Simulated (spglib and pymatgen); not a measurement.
# YCo3 in P6₃/mmc

Space group P6₃/mmc (No. 194); a = 5.0113 Å, b = 5.0113 Å, c = 16.0748 Å, α = 90.00°, β = 90.00°, γ = 120.00°

```csv
atom,site,symmetry,x,y,z
Y,4f,3m.,0.6667,0.3333,0.0375
Y,2d,-6m2,0.6667,0.3333,0.2500
Co,12k,.m.,0.1637,0.3274,0.1287
Co,2c,-6m2,0.3333,0.6667,0.2500
Co,2b,-6m2,0.0000,0.0000,0.2500
Co,2a,-3m.,0.0000,0.0000,0.0000
```

**Question.** How many optical modes are there at Γ, of which symmetry, and which show in IR and Raman spectra?

**Answer.** Point group 6/mmm, 24 atoms in the primitive cell, 72 modes. Γ = 3A1g + A2g + 6B1g + B2g + 4E1g + 7E2g + A1u + 7A2u + B1u + 4B2u + 8E1u + 5E2u. Acoustic: A2u + E1u. IR active: 6A2u + 7E1u. Raman active: 3A1g + 4E1g + 7E2g. Silent: A2g + 6B1g + B2g + A1u + B1u + 4B2u + 5E2u. (Labels as in phonopy's character tables, standard setting.)

**Question.** State what symmetry allows for the dielectric, piezoelectric and elastic tensors.

**Answer.** 
- Point group = 6/mmm
- Centre of inversion = yes
- Chiral (Sohncke) group = no
- Spontaneous polarisation = forbidden
- Dielectric tensor = 2 independent; non-zero ε11, ε22, ε33
- Piezoelectric tensor = all zero
- Elastic tensor = 5 independent; non-zero C11, C12, C13, C22, C23, C33, C44, C55, C66

(Cartesian frame: a along x, b in the xy plane; Voigt indices.)

The structure is the DFT-relaxed one (GGA, GGA+U or r2SCAN) of Materials Project entry mp-1192425. (spglib and pymatgen; tolerance 0.01 Å.)
